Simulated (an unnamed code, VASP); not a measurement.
# ZrZnCu (ZrZnCu in the AlB2 type): VASP beside the unnamed code, part 2 of 2

Aim: how closely do two programs agree when they are given the same cell, functional and k mesh? The cell is generated by rule, not measured, and may not be a known phase. Of the first pair: The cell is taken from a series of runs on this material, whose earlier steps may have relaxed, scaled, displaced or heated it; both programs get it as it stands.

VASP 6.6.1 and the unnamed code.

So far: The starting structure; the unnamed code: relaxation of cell and atoms, PBEsol, pair 1; VASP: relaxation of cell and atoms, PBEsol, pair 1.

**4. Comparison**

Known differences besides the potentials themselves: the data sets hold 43 valence electrons in the unnamed code (on its default PAW (the set named soft_2) files) and 35 in VASP; the cutoff is 420 eV in the unnamed code and 600 eV in VASP; the unnamed code makes its cores anew for this functional, VASP keeps those of its PBE data sets; the unnamed code adds a Pulay correction to the stress that steers its cell, VASP none. Total energies have different zeros and are not compared.

The two programs side by side:

| quantity | unnamed code | VASP | difference |
| --- | --- | --- | --- |
| volume (Å³) | 46.12 | 46.27 | -0.33 % |
| edge a after relaxation, in the typed setting (Å) | 4.350 | 4.357 | -0.16 % |
| edge c after relaxation, in the typed setting (Å) | 2.814 | 2.814 | +0.00 % |

**5. VASP: relaxation of cell and atoms, PBEsol, pair 2**

The relaxed volume is the usual yardstick between codes: in a stiff, nearly cubic crystal its relative difference is about their pressure difference at one cell divided by the bulk modulus. Its start cell is another than that of the pair before, and may be another structure of the material.

The input, INCAR:

```
SYSTEM = ZrZnCu
PREC = Accurate
ENCUT = 600
EDIFF = 1E-07
NELM = 120
ISMEAR = 0
SIGMA = 0.1
LREAL = .FALSE.
ALGO = Normal
GGA = PS
NBANDS = 23
LASPH = .TRUE.
LORBIT = 11
LWAVE = .FALSE.
LCHARG = .FALSE.
ISIF = 3
IBRION = 2
NSW = 80
EDIFFG = -0.005
GGA_COMPAT = .FALSE.
NELMIN = 4
KPAR = 2
```

The input, POSCAR:

```
ZrZnCu
1.0
    4.3484005449      0.0000035228      0.0000000000
   -2.1742024750      3.7658236641      0.0000000000
    0.0000000000      0.0000000000      2.8372470307
Zr Zn Cu
1 1 1
Direct
    0.0000000000      0.0000000000      0.0000000000
    0.3333331582      0.6666666667      0.5000000000
    0.6666665791      0.3333333333      0.5000000000
```

The input, KPOINTS:

```
Automatic mesh
0
Gamma
9 9 8
0 0 0
```

Potentials, in the order of the species: Zr_sv, Zn and Cu (PBE family, release 64).

On the command line:

```
$ mpirun -np 2 vasp_std
```

Numbers of over 12 decimals in the logs are rounded to 6 here.

The log of the run:

```text
[banner, memory and clock lines left out]
running    2 mpi-ranks, on    1 nodes
[...]
[... a notice as in an earlier step ...]

 LDA part: xc-table for (Slater+PW92), standard interpolation
 POSCAR, INCAR and KPOINTS ok, starting setup
[...]
entering main loop
       N       E                     dE             d eps       ncg     rms          rms(c)
DAV:   1     0.313984883826E+03    0.31398E+03   -0.18927E+04  2808   0.247E+03
DAV:   2     0.794854264996E+01   -0.30604E+03   -0.29548E+03  2820   0.457E+02
DAV:   3    -0.168949315622E+02   -0.24843E+02   -0.23953E+02  3531   0.146E+02
DAV:   4    -0.183393637979E+02   -0.14444E+01   -0.14392E+01  4570   0.255E+01
[...]
DAV:  15    -0.156942723096E+02    0.55440E-05   -0.16846E-05  4278   0.833E-02    0.652E-03
DAV:  16    -0.156942721088E+02    0.20082E-06   -0.11464E-06  3443   0.165E-02    0.282E-03
DAV:  17    -0.156942720303E+02    0.78432E-07   -0.40880E-07  2386   0.139E-02
   1 F= -.15694272E+02 E0= -.15688538E+02  d E =-.156943E+02
[... from here on, the cycles between the ionic steps are left out ...]
   2 F= -.15694283E+02 E0= -.15688563E+02  d E =-.112026E-04
   3 F= -.15694285E+02 E0= -.15688561E+02  d E =-.129081E-04
   4 F= -.15694285E+02 E0= -.15688562E+02  d E =-.130735E-04
   5 F= -.15694297E+02 E0= -.15688597E+02  d E =-.118647E-04
   6 F= -.15694309E+02 E0= -.15688673E+02  d E =-.235457E-04
[...]
reached required accuracy - stopping structural energy minimisation
```

Parts of OUTCAR (step 5):

```text
  Total       -0.0095788     -0.0095788     -0.0067374     -0.0000000      0.0000000      0.0000000
  in kB       -0.3302810     -0.3302811     -0.2323081     -0.0000001      0.0000000      0.0000000
  external PRESSURE =      -0.2976234 kB  Pullay stress =       0.0000000 kB

 POSITION                                       TOTAL-FORCE (eV/Angst)
 -----------------------------------------------------------------------------------
     -2.17639      3.76962      0.00000         0.000000     -0.000000      0.000000
     -0.00000      2.51308      1.41594         0.000000      0.000000     -0.000000
      2.17639      1.25654      1.41594        -0.000000      0.000000     -0.000000
 -----------------------------------------------------------------------------------
    total drift:                                0.000155     -0.000000      0.000000

  FREE ENERGIE OF THE ION-ELECTRON SYSTEM (eV)
  ---------------------------------------------------
  free  energy   TOTEN  =       -15.6943086495 eV

  energy  without entropy=      -15.6830374777  energy(sigma->0) =      -15.68867306

[... 1 part as in an earlier step ...]

[... 3 further parts left out ...]
[key lines of the parts left out:]
E-fermi :   7.3434
```

**6. The unnamed code: relaxation of cell and atoms, PBEsol, pair 2**

Its own start cell and the same functional, mesh and smearing now go to the unnamed code, which takes its cutoff from its data sets.

The two relaxations start from unlike cells of this crystal, so only their ends are compared.

The input, input.yaml:

```yaml
crystal:
  lattice:
    - [3.80597, 0.0, 0.0]
    - [-1.90299, 3.29607, 0.0]
    - [0.0, 0.0, 3.99627]
  atoms:
    - { symbol: Zr, position: [0.0, 0.0, 0.0] }
    - { symbol: Zn, position: [0.33333333, 0.66666667, 0.5] }
    - { symbol: Cu, position: [0.66666667, 0.33333333, 0.5] }
kpoints:
  mp_grid: { grid: [9, 9, 8] }
hamiltonian:
  xc: pbesol
scf:
  occupations: { method: gaussian, width: 0.1 }
output:
  forces: true
  stress: true
  eigenvalues: true
relax:
  adjacent_minimum: "off"
  f_tol: 0.005
  max_steps: 80
  cell: { stress_tol: 0.05 }
```

On the command line:

```
$ dft run input.yaml --threads 4 --pin off --max-ram 10240MiB --backend cpu --events-out ev --progress --plain --runs-dir out
```

The log of the run:

```text
[...]
Crystal: 3 atoms, lattice volume = 50.132 Å³
Basis set: ecut = 420 eV, 985 PW (Γ), exchange–correlation on 54×54×54 points (8 copies of the dense FFT grid, shifted against one another)
Bands: 26, of which v1, the nominal top of the filled ones, is band 22 counted from 1 (21 counted from 0)
Symmetry: 12 space group operations
[...]
k-points: 60 of 648 (time reversal used)
[...]
--- Relaxed structure (13 steps of the walk, 12 accepted, 2 SCFs on fresh bases) ---
[...]
cell:  # Å, volume = 46.3524 Å³
    - [4.339252, 3.29123345496848e-6, 1.0463469741359921e-17]
    - [-2.169629, 3.757901, -5.23174174374025e-18]
    - [1.0986641862454223e-17, 0, 2.842573]
  atoms:
    - { symbol: Zr, position: [0, 0, 0] }
    - { symbol: Zn, position: [0.333333, 0.666667, 0.5] }
    - { symbol: Cu, position: [0.666667, 0.333333, 0.5] }
[key lines of the parts left out:]
SCF converged after 8 iterations
Free energy (F): -13999.052969 eV
Fermi energy:    14.817818 eV
P = ⅓ Tr σ = 0.0048 GPa (0.048 kbar)
```

Wall time 43 s (4 threads of Arm Neoverse V1, shared host); peak memory 0.47 GiB.

**7. Differences**

What differs besides the data sets and the points named for the pairs above, as far as they apply: the data sets hold 43 valence electrons in the unnamed code (on its default PAW (the set named soft_2) files) and 35 in VASP. Total energies have different zeros and are not compared.

The two programs side by side:

```csv
quantity,unnamed code,VASP,difference
volume (Å³),46.35,46.47,-0.25 %
"edge a after relaxation, in the typed setting (Å)",4.339,4.353,-0.31 %
"edge c after relaxation, in the typed setting (Å)",2.843,2.832,+0.38 %
```

**8. The unnamed code: zone-centre phonons, PBEsol**

Second derivatives magnify differences that forces hide, and they need a tight electronic threshold.

The cell is taken from a series of runs on this material, whose earlier steps may have relaxed, scaled, displaced or heated it; both programs get it as it stands.

The input, input.yaml:

```yaml
crystal:
  lattice:
    - [4.3501500636, 3.2995e-06, 0.0]
    - [-2.1750778892, 3.7673388157, 0.0]
    - [0.0, 0.0, 2.8139142511]
  atoms:
    - { symbol: Zr, position: [0.0, 0.0, 0.0] }
    - { symbol: Zn, position: [0.3333333333, 0.6666666667, 0.5] }
    - { symbol: Cu, position: [0.6666666667, 0.3333333333, 0.5] }
kpoints:
  mp_grid: { grid: [4, 4, 6] }
hamiltonian:
  xc: pbesol
scf:
  occupations: { method: methfessel_paxton, width: 0.2 }
output:
  eigenvalues: true
phonons:
  method: dfpt
  qmesh: [2, 2, 2]
  temperatures: { t_max: 1000, t_step: 50 }
  qpath:
    path:
      - [[0.0, 0.0, 0.0], [0.5, 0.0, 0.0], [0.33333333, 0.33333333, 0.0], [0.0, 0.0, 0.0], [0.0, 0.0, 0.5], [0.5, 0.0, 0.5], [0.33333333, 0.33333333, 0.5], [0.0, 0.0, 0.5]]
      - [[0.5, 0.0, 0.5], [0.5, 0.0, 0.0]]
      - [[0.33333333, 0.33333333, 0.5], [0.33333333, 0.33333333, 0.0]]
    npoints: 10
```

The log of the run:

```text
[...]
Crystal: 3 atoms, lattice volume = 46.116 Å³
Basis set: ecut = 420 eV, 915 PW (Γ), exchange–correlation on 60×60×40 points (8 copies of the dense FFT grid, shifted against one another)
Bands: 26, of which v1, the nominal top of the filled ones, is band 22 counted from 1 (21 counted from 0)
Symmetry: 12 space group operations
k-points: 16 of 96 (time reversal used)
[...]
largest difference from the sums on the solved wave vectors: F 6.29e-2 eV, S 9.52e-5 and C_V 3.23e-5 eV/K
  zero-point energy: 0.084564 eV/cell   skipped modes (ω ≤ 0): 3   left out of the sums: 5.92e-5 of the cell's modes: C_V's classical limit lies that fraction below 3 k_B per atom; for a crystal, a wire or a layer, F and S can be off by more, and a phonons.interpolated_qmesh denser along its periods is the remedy for the sampling
[key lines of the parts left out:]
SCF converged after 10 iterations
Free energy (F): -13999.013451 eV
Fermi energy:    14.971249 eV
```

Wall time 44 s (4 threads of Arm Neoverse V1, shared host); peak memory 0.56 GiB.

**9. VASP: zone-centre phonons, PBEsol**

The same cell, functional, mesh and smearing now go to VASP, with its own data sets.

The input, INCAR:

```
SYSTEM = ZrZnCu
PREC = Accurate
ENCUT = 600
EDIFF = 1E-08
NELM = 120
ISMEAR = 1
SIGMA = 0.2
LREAL = .FALSE.
ALGO = Normal
GGA = PS
NBANDS = 23
LASPH = .TRUE.
LORBIT = 11
LWAVE = .FALSE.
LCHARG = .FALSE.
ISIF = 2
IBRION = 8
GGA_COMPAT = .FALSE.
KPAR = 2
```

The input, POSCAR:

```
ZrZnCu
1.0
    4.3501500636      0.0000032995      0.0000000000
   -2.1750778892      3.7673388157      0.0000000000
    0.0000000000      0.0000000000      2.8139142511
Zr Zn Cu
1 1 1
Direct
    0.0000000000      0.0000000000      0.0000000000
    0.3333333333      0.6666666667      0.5000000000
    0.6666666667      0.3333333333      0.5000000000
```

The input, KPOINTS:

```
Automatic mesh
0
Gamma
4 4 6
0 0 0
```

On the command line:

```
$ mpirun -np 2 vasp_std
```

The log of the run:

```text
[... set-up lines as in an earlier step ...]
 entering main loop
       N       E                     dE             d eps       ncg     rms          rms(c)
DAV:   1     0.314095205429E+03    0.31410E+03   -0.18883E+04   752   0.249E+03
DAV:   2     0.759626439844E+01   -0.30650E+03   -0.29546E+03   750   0.461E+02
DAV:   3    -0.167504503934E+02   -0.24347E+02   -0.23442E+02   898   0.145E+02
DAV:   4    -0.183157071608E+02   -0.15653E+01   -0.15576E+01  1269   0.265E+01
[...]
DAV:  16    -0.156526145162E+02    0.33375E-07   -0.11654E-06  1098   0.213E-02    0.156E-03
DAV:  17    -0.156526145435E+02   -0.27301E-07   -0.13274E-07   871   0.505E-03    0.588E-04
DAV:  18    -0.156526145418E+02    0.16444E-08   -0.93810E-09   489   0.150E-03
   1 F= -.15652615E+02 E0= -.15654170E+02  d E =0.466642E-02
 Linear response reoptimize wavefunctions to high precision
DAV:   1    -0.156526145307E+02    0.11139E-07   -0.42479E-09   665   0.782E-04
DAV:   2    -0.156526145306E+02    0.50932E-10   -0.40908E-10   438   0.216E-04
 Linear response DOF=           6
 Linear response progress:
[...]
RMM:  15    -0.243223008843E+00   -0.91766E-07   -0.53922E-08  4400   0.220E-04    0.219E-05
RMM:  16    -0.243222940701E+00    0.68141E-07   -0.38172E-08  4431   0.152E-04    0.465E-06
RMM:  17    -0.243222947766E+00   -0.70644E-08   -0.48324E-08  4588   0.999E-05    0.332E-06
 first order change of Fermi-energy   0.56851E-04
 force on displaced ion       3 direction 1 :  -7.624   0.002   0.000
 Linear response progress:
  Degree of freedom:   6/  6
       N       E                     dE             d eps       ncg     rms          rms(c)
RMM:   1    -0.237646286624E+00   -0.23765E+00   -0.14427E-01  1277   0.473E+00
RMM:   2    -0.235676639655E+00    0.19696E-02   -0.81354E-03  1299   0.900E-01    0.152E-01
RMM:   3    -0.235390147993E+00    0.28649E-03   -0.10653E-03  1433   0.221E-01    0.932E-02
RMM:   4    -0.235364170783E+00    0.25977E-04   -0.80800E-04  1448   0.152E-01    0.174E-02
[...]
RMM:  14    -0.235327987545E+00   -0.30284E-06   -0.23636E-08  1823   0.286E-04    0.114E-05
RMM:  15    -0.235328109247E+00   -0.12170E-06   -0.13237E-08  1833   0.199E-04    0.138E-05
RMM:  16    -0.235328105493E+00    0.37539E-08   -0.76996E-09  1897   0.141E-04    0.259E-05
 first order change of Fermi-energy  -0.31808E-03
 force on displaced ion       3 direction 3 :  -0.000  -0.000  -2.495
 Linear response finished
```

Parts of OUTCAR (step 9):

```text
  Total        0.1980558      0.1980558      1.0036605      0.0000000     -0.0000000      0.0000000
  in kB        6.8809458      6.8809458     34.8696403      0.0000000     -0.0000000      0.0000000
  external PRESSURE =      16.2105106 kB  Pullay stress =       0.0000000 kB

 POSITION                                       TOTAL-FORCE (eV/Angst)
 -----------------------------------------------------------------------------------
      0.00000      0.00000      0.00000        -0.000000      0.000000      0.000000
     -0.00000      2.51156      1.40696         0.000000     -0.000000      0.000000
      2.17507      1.25578      1.40696        -0.000000      0.000000      0.000000
 -----------------------------------------------------------------------------------
    total drift:                               -0.000000      0.000000     -0.000000

[... 2 further parts left out ...]
```

**10. Differences**

What differs besides the data sets and the points named for the pairs above, as far as they apply: VASP's run holds the zone centre alone; the data sets hold 43 valence electrons in the unnamed code (on its default PAW (the set named soft_2) files) and 35 in VASP. Total energies have different zeros and are not compared.

Both answers:

```csv
quantity,unnamed code,VASP,difference
optical mode 1 (cm⁻¹),114.9,115.5,-0.46 %
optical mode 2 (cm⁻¹),162.9,164.1,-0.70 %
optical mode 3 to 4 (cm⁻¹),205.6,206.2,-0.29 %
optical mode 5 to 6 (cm⁻¹),227.7,229.1,-0.59 %
```

Modes are paired by rising frequency, not by their patterns, so a pair may set unlike modes beside each other; they are those without the splitting of longitudinal modes.

**11. What came out**

| Quantity | Value |
| --- | --- |
| difference in volume (relaxation of cell and atoms, PBEsol, pair 1) | -0.33 % |
| difference in edge c after relaxation, in the typed setting (relaxation of cell and atoms, PBEsol, pair 2) | 0.38 % |
| r.m.s. difference of the optical zone-centre modes, each program's sorted by frequency (zone-centre phonons, PBEsol) | 1.00 cm⁻¹ |
| difference in optical mode 2 (zone-centre phonons, PBEsol) | -0.7 % |

What this shows: The difference in edge c after relaxation, in the typed setting is 0.38 % (relaxation of cell and atoms, PBEsol, pair 2), within the 1.2 % picked in this series as the mark of a large difference, as far as the stopping tolerances let one tell. The data sets hold unlike numbers of valence electrons (43 in the unnamed code and 35 in VASP), so part of the differences may come from the potentials. Among the rows given in per cent, the largest difference of the zone-centre phonons, PBEsol pair is in optical mode 2, -0.7 %. Such differences can come from data sets, numerical settings and the points named under the comparisons, not from the functional's error against experiment.

[Lines on the potential files, build, host, timing and source positions are cut from VASP's logs without a mark.]

[Logs are printed without paths, hosts, clocks, repeated set-up lines and the standing remarks that a program may print on its own settings, such as how far it seeks lower states.]

[Hosts, paths, dates, database ids (printed as entryN), source tags and the programs' standing remarks are cut or masked in the printed files.]

[VASP runs that did not converge can be left out without a line of their own.]
